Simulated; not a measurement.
# The Al2Te2 bilayer (AB) between two gates

How do the bands of the Al2Te2 bilayer (AB) follow a displacement field between two gates?

Main program and level: unnamed code; plane-wave DFT, PBE-D3(BJ), built-in PAW.

## 1. Starting point

The cell holds 8 atoms: 4 Te and 4 Al. Its edges and angles: a = 4.087 Å, b = 4.087 Å, c = 56.394 Å, α = 90.0°, β = 90.0°, γ = 120.0°. Regions: layer 1: Al2Te2, 4 atoms (2 Te and 2 Al); layer 2: Al2Te2, 4 atoms (2 Te and 2 Al). Vacuum lies along c.

## 2. Relaxing the slab

The starting cell is a guess, so the in-plane lattice and the atoms are relaxed first, with the slab cut off from its images along the normal.

input.yaml reads:

```yaml
crystal:
  lattice:
    - [4.0872, 0.0, 0.0]
    - [-2.0436, 3.5396190303, 0.0]
    - [0.0, 0.0, 56.3936775832]
  atoms:
    - { symbol: Te, position: [0.3333333333, 0.6666666667, 0.387454781] }
    - { symbol: Al, position: [0.0, 0.0, 0.407641785] }
    - { symbol: Al, position: [0.0, 0.0, 0.450554397] }
    - { symbol: Te, position: [0.3333333333, 0.6666666667, 0.470741401] }
    - { symbol: Te, position: [0.6666666667, 0.3333333333, 0.529258599] }
    - { symbol: Al, position: [0.3333333333, 0.6666666667, 0.549445603] }
    - { symbol: Al, position: [0.3333333333, 0.6666666667, 0.592358215] }
    - { symbol: Te, position: [0.6666666667, 0.3333333333, 0.612545219] }
  periodic: [true, true, false]
kpoints:
  mp_grid: { grid: [12, 12, 1] }
hamiltonian:
  xc: pbe
  dispersion: d3bj
scf:
  occupations: { method: fermi_dirac, width: 0.05 }
  convergence: { dr2_threshold: 1.0e-09 }
relax:
  f_tol: 0.004
  max_steps: 90
  cell: {}
output:
  write_potential: true
  write_density: true
  volumetric_format: npy
```

Launch:

```bash
$ dft run input.yaml --threads 4 --pin off --max-ram 8192MiB --backend cpu --events-out ev --progress --plain --runs-dir out
```

Numbers of over 12 decimals in the logs are rounded to 6 here.

What it wrote:

```text
Warning: relax.cell: scf.convergence.dr2_threshold = 1e-9 eV is looser than the 1.55338900199e-10 eV advised for a relaxation that steers and ends on the stress (1e-10 eV for each atom of the cell: 8, times the square of relax.cell.stress_2d_tol = 0.05 N/m over 22.7 Å (the atoms' height at the walk's start and 5 Å past either face), 2.203e-2 GPa, over a crystal's default 0.05). What an SCF threshold leaves in a stress goes as its square root, and in the free energy as the threshold itself, and one threshold admits the most on a small cell: [figures from the program's tests cut] Set scf.convergence.dr2_threshold to 1.55338900199e-10 eV or tighter. [rest of the remark cut]
Engine: dft, aarch64-unknown-linux-gnu
Pseudopotentials: kind: paw
Pseudopotential: Te, paw, valence charge 16, recommended cutoff 420 eV (normal), Te.paw
Pseudopotential: Al, paw, valence charge 3, recommended cutoff 420 eV (normal), Al.paw
Functional definition: PBE
  parameter kappa = 0.804
  parameter beta = 0.066725
  exchange = pbe_x(kappa = kappa, mu = beta*pi^2/3)
  correlation = pbe_c(beta = beta)
Crystal: 8 atoms, lattice volume = 815.855 Å³
Basis set: ecut = 420 eV, 15873 PW (Γ), exchange–correlation on 60×60×768 points (8 copies of the dense FFT grid, shifted against one another)
Bands: 46, of which v1, the nominal top of the filled ones, is band 38 counted from 1 (37 counted from 0)
Symmetry: 6 space group operations
Space group: P3m1 (ITA 156), of the structure as read, at distance tolerance 9.3e-5 Å
k-points: 19 of 144 (time reversal used)
Non-local potential: Te, projectors of the file, l = 0: 2, l = 1: 2, l = 2: 2, l = 3: 2
Non-local potential: Al, projectors of the file, l = 0: 2, l = 1: 2, l = 2: 1
PAW form: soft (Blöchl's): semilocal exchange-correlation on the pseudo side does not see the compensation charge
PAW one-centre angular grid: Te, 590 points (default); XC on 64 Gauss nodes
PAW one-centre angular grid: Al, 110 points (default); XC on 64 Gauss nodes
Initial density: superposition of atomic densities (neutral atoms: chi_scale 0, normalization atom), corrected by the library's trained network
Initial wavefunctions: pseudopotential atomic-orbital guess
Functional: x = pbe(κ = 0.804, μ = 0.219515), c = pbe(β = 0.066725)
SCF iter   1: F=—  HF=-30074.606370 eV  |F-HF|=—  |Δ(HF+E_count)|=         —  Δρ=9.55e-4  dr2=1.68e-2  ethr=1.77e-3  ⟨swp⟩=15.7  Hψ=5502  notcnv=0  defer=2
preconditioner: auto → Resta (q_TF=auto, 1.837 Å⁻¹)  ε∞=2.0  [insulator: Δε(μ)=0.878 eV  Ē_g=7.949 eV  σ=0.050 eV  W_gap=1.00  n_scr=86 (ndim 8)  ℏωp=7.8 eV  f_vac=0.700  D(μ)=0.00/eV (n_scr^D=0)  ε∞_Penn≈2.0  vacuum switching on, ρ_ref=4.6e-3 e/Å³]
SCF iter   2: F=—  HF=-30074.602603 eV  |F-HF|=—  |Δ(HF+E_count)|=   3.77e-3  Δρ=4.77e-4  dr2=3.51e-3  ethr=2.22e-5  ⟨swp⟩=3.4  Hψ=2178  notcnv=0  defer=28
SCF iter   3: F=—  HF=-30074.602992 eV  |F-HF|=—  |Δ(HF+E_count)|=   3.89e-4  Δρ=2.05e-4  dr2=1.57e-3  ethr=4.62e-6  ⟨swp⟩=4.0  Hψ=1896  notcnv=0  defer=30
SCF iter   4: F=—  HF=-30074.603305 eV  |F-HF|=—  |Δ(HF+E_count)|=   3.14e-4  Δρ=8.03e-5  dr2=3.65e-4  ethr=2.07e-6  ⟨swp⟩=2.5  Hψ=1089  notcnv=0  defer=28
SCF iter   5: F=—  HF=-30074.603316 eV  |F-HF|=—  |Δ(HF+E_count)|=   1.08e-5  Δρ=3.97e-5  dr2=3.29e-5  ethr=4.80e-7  ⟨swp⟩=3.0  Hψ=1275  notcnv=0  defer=30
SCF iter   6: F=—  HF=-30074.603400 eV  |F-HF|=—  |Δ(HF+E_count)|=   8.42e-5  Δρ=1.87e-5  dr2=7.78e-6  ethr=4.33e-8  ⟨swp⟩=3.5  Hψ=1708  notcnv=0  defer=30
SCF iter   7: F=—  HF=-30074.603411 eV  |F-HF|=—  |Δ(HF+E_count)|=   1.08e-5  Δρ=9.80e-6  dr2=8.41e-6  ethr=1.02e-8  ⟨swp⟩=2.8  Hψ=1328  notcnv=0  defer=30
SCF iter   8: F=—  HF=-30074.603412 eV  |F-HF|=—  |Δ(HF+E_count)|=   5.20e-7  Δρ=3.65e-6  dr2=1.30e-7  ethr=1.02e-8  ⟨swp⟩=2.5  Hψ=1105  notcnv=0  defer=30
SCF iter   9: F=—  HF=-30074.603492 eV  |F-HF|=—  |Δ(HF+E_count)|=   8.00e-5  Δρ=1.10e-6  dr2=2.45e-8  ethr=1.71e-10  ⟨swp⟩=3.1  Hψ=1955  notcnv=0  defer=32
SCF iter  10: F=—  HF=-30074.603492 eV  |F-HF|=—  |Δ(HF+E_count)|=   1.65e-8  Δρ=4.98e-7  dr2=6.59e-9  ethr=3.22e-11  ⟨swp⟩=4.1  Hψ=2123  notcnv=0  defer=32
SCF iter  11: F=—  HF=-30074.603492 eV  |F-HF|=—  |Δ(HF+E_count)|=   4.76e-9  Δρ=2.32e-7  dr2=1.14e-9  ethr=8.67e-12  ⟨swp⟩=3.0  Hψ=1391  notcnv=0  defer=32
SCF iter  12: F=-30074.603492 eV  HF=-30074.603492 eV  |F-HF|=8.48e-10  |Δ(HF+E_count)|=   2.16e-9  Δρ=7.89e-8  dr2=1.45e-10  ethr=1.32e-12  ⟨swp⟩=11.2  Hψ=5495  notcnv=0
SCF 1 converged in 12 iterations: F = -30074.603492 eV  dr2 = 1.45e-10
  greatest PAW one-centre occupation: 0.998 electrons in one spin orbital (limit 2), on the Te atom at site 4 (counted from 0), in its partial waves of l = 2
relax step   1: F+E_penalty+E_count = -30074.60349176 eV  Δ(F+E_penalty+E_count) = +0.000e0 eV  max|allowed force component| = 9.032e-1 eV/Å  Δτ_max = 0.0000 Å  P = +3.831 N/m  Ω = 815.855 Å³  fix = [c, alpha, beta]  reactions: c +0.000 N/m  (12 SCF iters, accepted)
Crystal: 8 atoms, lattice volume = 819.734 Å³
Basis set: ecut = 420 eV, 15897 PW (Γ), exchange–correlation on 60×60×768 points (8 copies of the dense FFT grid, shifted against one another)
Initial density: handed on by an earlier stage of this run
Initial wavefunctions: those handed on with the density
iter 1 solved again at ethr=2.54e-4 eV; its pass at ethr=3.10e-3 eV (dr2=1.93e-1 eV) is discarded
SCF iter   1: F=—  HF=-30074.922518 eV  |F-HF|=—  |Δ(HF+E_count)|=         —  Δρ=3.65e-3  dr2=1.91e-1  ethr=2.54e-4  ⟨swp⟩=2.6  Hψ=5834  notcnv=0
preconditioner: auto → Resta (q_TF=auto, 1.835 Å⁻¹)  ε∞=2.0  [insulator: Δε(μ)=1.088 eV  Ē_g=7.719 eV  σ=0.050 eV  W_gap=1.00  n_scr=86 (ndim 8)  ℏωp=7.8 eV  f_vac=0.693  D(μ)=0.00/eV (n_scr^D=0)  ε∞_Penn≈2.0  vacuum switching on, ρ_ref=4.3e-3 e/Å³]
SCF iter   2: F=—  HF=-30074.890776 eV  |F-HF|=—  |Δ(HF+E_count)|=   3.17e-2  Δρ=1.70e-3  dr2=4.35e-2  ethr=2.52e-4  ⟨swp⟩=4.7  Hψ=1588  notcnv=0  defer=2
SCF iter   3: F=—  HF=-30074.885559 eV  |F-HF|=—  |Δ(HF+E_count)|=   5.22e-3  Δρ=1.01e-3  dr2=1.27e-2  ethr=5.72e-5  ⟨swp⟩=3.9  Hψ=1861  notcnv=0  defer=21
SCF iter   4: F=—  HF=-30074.885337 eV  |F-HF|=—  |Δ(HF+E_count)|=   2.23e-4  Δρ=3.84e-4  dr2=6.23e-3  ethr=1.67e-5  ⟨swp⟩=3.3  Hψ=1342  notcnv=0  defer=23
SCF iter   5: F=—  HF=-30074.884791 eV  |F-HF|=—  |Δ(HF+E_count)|=   5.46e-4  Δρ=1.48e-4  dr2=3.40e-4  ethr=8.19e-6  ⟨swp⟩=2.7  Hψ=1257  notcnv=0  defer=23
SCF iter   6: F=—  HF=-30074.884832 eV  |F-HF|=—  |Δ(HF+E_count)|=   4.14e-5  Δρ=5.57e-5  dr2=2.66e-4  ethr=4.47e-7  ⟨swp⟩=3.0  Hψ=1377  notcnv=0  defer=23
[...]
SCF 3 converged in 12 iterations: F = -30074.961771 eV  dr2 = 2.70e-10
relax step   3: F+E_penalty+E_count = -30074.96177112 eV  Δ(F+E_penalty+E_count) = -7.683e-2 eV  max|allowed force component| = 3.515e-1 eV/Å  Δτ_max = 0.1947 Å  P = -1.229 N/m  Ω = 818.796 Å³  energy of the carried Pulay correction = -1.544e-4 eV  fix = [c, alpha, beta]  reactions: c -0.000 N/m  (12 SCF iters, accepted)
[...]
relax step   4: F+E_penalty+E_count = -30074.97505069 eV  Δ(F+E_penalty+E_count) = -1.328e-2 eV  max|allowed force component| = 1.598e-1 eV/Å  Δτ_max = 0.0873 Å  P = +0.882 N/m  Ω = 795.667 Å³  energy of the carried Pulay correction = +1.075e-3 eV  fix = [c, alpha, beta]  reactions: c +0.000 N/m  (11 SCF iters, accepted)
[...]
relax step   5: F+E_penalty+E_count = -30074.98291792 eV  Δ(F+E_penalty+E_count) = -7.867e-3 eV  max|allowed force component| = 3.783e-2 eV/Å  Δτ_max = 0.0194 Å  P = +0.171 N/m  Ω = 806.396 Å³  energy of the carried Pulay correction = +5.002e-4 eV  fix = [c, alpha, beta]  reactions: c +0.000 N/m  (10 SCF iters, accepted)
[...]
relax step   6: F+E_penalty+E_count = -30074.98369886 eV  Δ(F+E_penalty+E_count) = -7.809e-4 eV  max|allowed force component| = 2.625e-3 eV/Å  Δτ_max = 0.0225 Å  P = +0.007 N/m  Ω = 806.332 Å³  energy of the carried Pulay correction = +5.036e-4 eV  fix = [c, alpha, beta]  reactions: c +0.000 N/m  (9 SCF iters, accepted)
[...]
relax step   7: F+E_penalty+E_count = -30074.98379713 eV  Δ(F+E_penalty+E_count) = -9.827e-5 eV  max|allowed force component| = 3.582e-3 eV/Å  Δτ_max = 0.0107 Å  P = -0.005 N/m  Ω = 806.139 Å³  energy of the carried Pulay correction = +5.139e-4 eV  fix = [c, alpha, beta]  reactions: c -0.000 N/m  (9 SCF iters, accepted)
[...]
relax step   8: F+E_penalty+E_count = -30074.98380263 eV  Δ(F+E_penalty+E_count) = -5.505e-6 eV  max|allowed force component| = 7.412e-4 eV/Å  Δτ_max = 0.0025 Å  P = -0.002 N/m  Ω = 806.153 Å³  energy of the carried Pulay correction = +5.132e-4 eV  fix = [c, alpha, beta]  reactions: c -0.000 N/m  (8 SCF iters, accepted)
Initial wavefunctions: pseudopotential atomic-orbital guess (no wavefunctions were taken with the density)
iter 1 solved again at ethr=5.76e-7 eV; its pass at ethr=3.10e-3 eV (dr2=4.38e-4 eV) is discarded
SCF iter   1: F=—  HF=-30074.983137 eV  |F-HF|=—  |Δ(HF+E_count)|=         —  Δρ=5.30e-6  dr2=3.79e-8  ethr=5.76e-7  ⟨swp⟩=5.7  Hψ=8605  notcnv=0
eigensolver tolerance schedule: the retry pair's looser diagonalisation over-reported the residual by 11547.23 of it (diagonalisation noise at an unbounded share of the residual, at the tolerance the schedule requests for it); recorded, not acted on — ethr = c·dr2/N_el stays at c = 1.0e-1
SCF iter   2: F=—  HF=-30074.983317 eV  |F-HF|=—  |Δ(HF+E_count)|=   1.80e-4  Δρ=2.52e-6  dr2=1.42e-8  ethr=4.99e-11  ⟨swp⟩=6.3  Hψ=3278  notcnv=0
SCF iter   3: F=—  HF=-30074.983318 eV  |F-HF|=—  |Δ(HF+E_count)|=   5.61e-8  Δρ=9.19e-7  dr2=7.59e-9  ethr=1.87e-11  ⟨swp⟩=3.2  Hψ=1918  notcnv=0
SCF iter   4: F=-30074.983318 eV  HF=-30074.983318 eV  |F-HF|=4.00e-10  |Δ(HF+E_count)|=   6.25e-9  Δρ=2.81e-7  dr2=7.37e-10  ethr=1.32e-12  ⟨swp⟩=16.4  Hψ=7502  notcnv=0
SCF 9 converged in 4 iterations: F = -30074.983318 eV  dr2 = 7.37e-10
relax step   9: F+E_penalty+E_count = -30074.98331754 eV  Δ(F+E_penalty+E_count) = +4.851e-4 eV  max|allowed force component| = 7.522e-4 eV/Å  Δτ_max = 0.0000 Å  P = -0.006 N/m  Ω = 806.153 Å³  fix = [c, alpha, beta]  reactions: c -0.000 N/m  stress off target by 6.10e-3 N/m on what of the cell is left free  SCF on the basis re-selected at this cell (its energy is not comparable with the rows above)  (4 SCF iters)
basis re-selected at this cell: Δ(F+E_penalty+E_count) = +4.851e-4 eV, ΔP = -0.004 N/m vs the last step (what re-selecting the basis moved, of the pressure what is left beyond the Pulay correction that the steps carried, after the strain that the cell walked since its last selection, with what the two solves' SCF thresholds leave and, on support functions, any second-order correction that the steps lacked; it is no m [...]
WARN: The input density's exchange-correlation potential varies sharply where the density is thin. Do not read a vacuum level from v_tot or v_xc, or from such a field of the output density. On a cell that repeats whose density bears no net charge and no dipole along the vacuum's axis use v_es (v_loc + v_h of the components); under efield.dipole_correction with no amplitude use v_es + v_field, which holds any external [...]
SCF converged after 4 iterations
Free energy (F): -30074.983318 eV
Harris-Foulkes:  -30074.983318 eV  (|F-HF|=4.00e-10)
Internal energy: -30074.983317 eV  (E = F + TS)
E sigma→0 (E₀):  -30074.983317 eV
Entropy (-TS):   -0.000000 eV (-0.000 meV/atom)
Fermi energy:    -4.278986 eV
--- Per-component energies (eV) ---
  E_band       = -2000.104718
  E_kinetic    = 809.135318
  E_local      = -314628.413263  (includes V_loc(G=0)·N_el)
  E_nonlocal   = -1197.054161
  E_hartree    = 157540.859634
  E_xc         = -652.905568
  E_vxc        = -528.029427  (∫ρ·V_xc dr)
  E_paw        = -20520.552026  (= ΣΔE_a)
  E_vpaw       = -1537.458994  (= ΣTr[D̂ρ^β])
  E_aug_tail   = -0.000733  (compensation charges beyond the density's cutoff)
  E_ewald      = 148576.122808
  E_disp       = -2.175326  (pairwise vdW)
  E_smearing   = -0.000000  (= −TS)
  E_closure    = 0.000000  (closes the sum)
  Σ components = -30074.983318   (vs F -30074.983318, Δ=0.00e0)
--- Forces (eV/Å), atoms counted from 1 ---
  atom   1  Te    -0.00000000    -0.00000000     0.00031892
  atom   2  Al     0.00000000    -0.00000000    -0.00056482
  atom   3  Al     0.00000000    -0.00000000     0.00075237
  atom   4  Te    -0.00000000    -0.00000000    -0.00062149
  atom   5  Te    -0.00000000     0.00000000     0.00052154
  atom   6  Al     0.00000000    -0.00000000    -0.00066243
  atom   7  Al     0.00000000    -0.00000000     0.00056983
  atom   8  Te    -0.00000000    -0.00000000    -0.00031258
  max |Σ_I F_I| component: 1.34e-6 eV/Å
--- 2D stress c σ (N/m, compression-positive) ---
       -0.006097      -0.000000      -0.000000
       -0.000000      -0.006097      -0.000000
       -0.000000      -0.000000      -0.000000
  P = ½ c Tr σ = -0.0061 N/m
--- Band table (eV; the first three rows and the last of 19) ---
  k-point 0: bands = [... 34 lower, -5.6961, -5.6413, -5.6413, -4.9967, -2.7635, -2.4692, -2.4394, -2.3711, ... 4 higher]
  k-point 1: bands = [... 34 lower, -5.8063, -5.7427, -5.6035, -4.9728, -2.3218, -2.1901, -2.1139, -2.0755, ... 4 higher]
  k-point 2: bands = [... 34 lower, -6.0739, -5.9948, -5.5650, -5.0672, -2.5875, -2.5159, -2.0112, -1.9333, ... 4 higher]
  k-point 18: bands = [... 34 lower, -6.7965, -6.6945, -6.5829, -6.4387, -3.5296, -3.4420, -2.1559, -2.1480, ... 4 higher]
  the weakly bound empty levels are not read free of the cell's end (no_gap_told)
--- Relaxed structure (8 steps of the walk, 8 accepted, 1 SCFs on fresh bases) ---
  F+E_penalty+E_count = -30074.98331754 eV   max|allowed force component| = 7.522e-4 eV/Å   (the final SCF, on the basis selected at the relaxed cell)
  cell:  # Å, volume = 806.1530 Å³
    - [4.062826, 0.0, 0]
    - [-2.031413, 3.518511, 0]
    - [0, 0, 56.3936775832]
  atoms:
    - { symbol: Te, position: [0.333333, 0.666667, 0.378979] }
    - { symbol: Al, position: [-2.876177918474182e-17, -2.3129646347434483e-17, 0.401842] }
    - { symbol: Al, position: [-2.4733152061123777e-17, -2.312964634743448e-17, 0.447033] }
    - { symbol: Te, position: [0.333333, 0.666667, 0.469863] }
    - { symbol: Te, position: [0.666667, 0.333333, 0.530119] }
    - { symbol: Al, position: [0.333333, 0.666667, 0.552975] }
    - { symbol: Al, position: [0.333333, 0.666667, 0.598162] }
    - { symbol: Te, position: [0.666667, 0.333333, 0.621027] }
```

It took 3.4 min on 4 threads of Arm Neoverse V1, shared host; peak memory 1.6 GiB; 13 min of CPU time.

Step by step:

| step | energy less that of the first step (eV) | largest force component (eV/Å) | volume (Å³) |
| --- | --- | --- | --- |
| 1 | 0.0000 | 0.9032 | 815.85 |
| 2 | -0.2815 | 0.6220 | 819.73 |
| 3 | -0.3583 | 0.3515 | 818.80 |
| 4 | -0.3716 | 0.1598 | 795.67 |
| 5 | -0.3794 | 0.0378 | 806.40 |
| 6 | -0.3802 | 0.0026 | 806.33 |
| 7 | -0.3803 | 0.0036 | 806.14 |
| 8 | -0.3803 | 0.0007 | 806.15 |
| 9* | -0.3798 | 0.0008 | 806.15 |

Relaxation steps marked * repeat the geometry before them on a plane-wave basis chosen anew for their cell, so energy and pressure can jump there.

Forces are held to the 6 operations that the run works with; a distortion that breaks them can't arise in this run.

| cell as run | before | after | change |
| --- | --- | --- | --- |
| a (Å) | 4.087 | 4.063 | -0.6 % |
| b (Å) | 4.087 | 4.063 | -0.6 % |

The atoms that moved most (Å, along periodic axes as changes of fractional coordinates times the final cell, across vacuum about the mean position):

| atom | dx | dy | dz | length |
| --- | --- | --- | --- | --- |
| Te8 | 0.000 | 0.000 | 0.478 | 0.478 |
| Te1 | 0.000 | 0.000 | -0.478 | 0.478 |
| Al7 | 0.000 | 0.000 | 0.327 | 0.327 |
| Al2 | 0.000 | 0.000 | -0.327 | 0.327 |
| Al6 | 0.000 | 0.000 | 0.199 | 0.199 |
| Al3 | 0.000 | 0.000 | -0.199 | 0.199 |
| Te4 | 0.000 | 0.000 | -0.050 | 0.050 |
| Te5 | 0.000 | 0.000 | 0.049 | 0.049 |

The lattice constant a goes from 4.087 to 4.063 Å.

[end of part 1 of 3]

[Logs are printed without paths, hosts, clocks, repeated set-up lines and the standing remarks that a program may print on its own settings, such as how far it seeks lower states.]

[Hosts, paths, dates, database ids (printed as entryN), source tags and the programs' standing remarks are cut or masked in the printed files.]

[Maps of the electrostatic potential energy from the program leave out the sawtooth potential of an applied field or a dipole correction, so their vacuum need not be flat; planar profiles and work functions include it.]
